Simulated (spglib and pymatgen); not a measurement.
Space group I-4m2 (No. 119); a = 14.069 Å, b = 14.069 Å, c = 9.789 Å, α = 90.00°, β = 90.00°, γ = 90.00°

```json
[
 {"atom": "K", "site": "8g", "symmetry": "..2", "x": "0.2600", "y": "0.2600", "z": "0.0000"},
 {"atom": "K", "site": "2a", "symmetry": "-4m2", "x": "0.0000", "y": "0.0000", "z": "0.0000"},
 {"atom": "Zn", "site": "8i", "symmetry": ".m.", "x": "0.1362", "y": "0.0000", "z": "0.3621"},
 {"atom": "Sn", "site": "2c", "symmetry": "-4m2", "x": "0.0000", "y": "0.5000", "z": "0.2500"},
 {"atom": "Sn", "site": "8i", "symmetry": ".m.", "x": "0.0000", "y": "0.2228", "z": "0.2790"},
 {"atom": "H", "site": "8i", "symmetry": ".m.", "x": "0.4409", "y": "0.0000", "z": "0.1885"},
 {"atom": "S", "site": "8i", "symmetry": ".m.", "x": "0.0000", "y": "0.3565", "z": "0.1100"},
 {"atom": "S", "site": "8i", "symmetry": ".m.", "x": "0.5000", "y": "0.2213", "z": "0.0105"},
 {"atom": "S", "site": "2b", "symmetry": "-4m2", "x": "0.0000", "y": "0.0000", "z": "0.5000"},
 {"atom": "S", "site": "16j", "symmetry": "1", "x": "0.1412", "y": "0.1357", "z": "0.2210"},
 {"atom": "N", "site": "2d", "symmetry": "-4m2", "x": "0.5000", "y": "0.0000", "z": "0.2500"}
]
```

Do the factor-group analysis of the Γ-point phonons.

Point group -42m, 36 atoms in the primitive cell, 108 modes. Γ = 14A1 + 10A2 + 9B1 + 19B2 + 28E. Acoustic: B2 + E. IR active: 18B2 + 27E. Raman active: 14A1 + 9B1 + 18B2 + 27E. Silent: 10A2. (Labels as in phonopy's character tables, standard setting.)

Coordinates from mp-1211906 of the Materials Project (computed, not measured). By spglib and pymatgen, symprec 0.01 Å.
